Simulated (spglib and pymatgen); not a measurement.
# GdHCO₄: a form to analyse

Space group P2₁2₁2₁ (No. 19); a = 4.917 Å, b = 7.164 Å, c = 8.611 Å, α = β = γ = 90.00°

| atom | site | symmetry | x | y | z |
|---|---|---|---|---|---|
| Gd | 4a | 1 | 0.4985 | 0.3886 | 0.1623 |
| H | 4a | 1 | 0.1024 | 0.2460 | 0.5297 |
| C | 4a | 1 | 0.0013 | 0.0512 | 0.1721 |
| O | 4a | 1 | 0.7752 | 0.0958 | 0.1036 |
| O | 4a | 1 | 0.2314 | 0.0964 | 0.1080 |
| O | 4a | 1 | 0.4937 | 0.2068 | 0.3833 |
| O | 4a | 1 | 0.0010 | 0.4537 | 0.2021 |

Primitive lattice vectors (Å):
```
4.9165  0.0000  0.0000
0.0000  7.1644  0.0000
0.0000  0.0000  8.6113
```

### Question
Compute the reciprocal basis b1, b2, b3 (a_i·b_j = 2π δ_ij).

### Answer
rows in 1/Å:
```
1.2780  0.0000  0.0000
0.0000  0.8770  0.0000
0.0000  0.0000  0.7296
```

Zone volume 0.8178 Å⁻³.

### Question
Reduce the Γ-centred 9×6×5 Monkhorst–Pack mesh by symmetry and time reversal: how many points are left?

### Answer
60 of 270.

Coordinates from mp-1224646 of the Materials Project (computed, not measured). By spglib and pymatgen, symprec 0.01 Å.
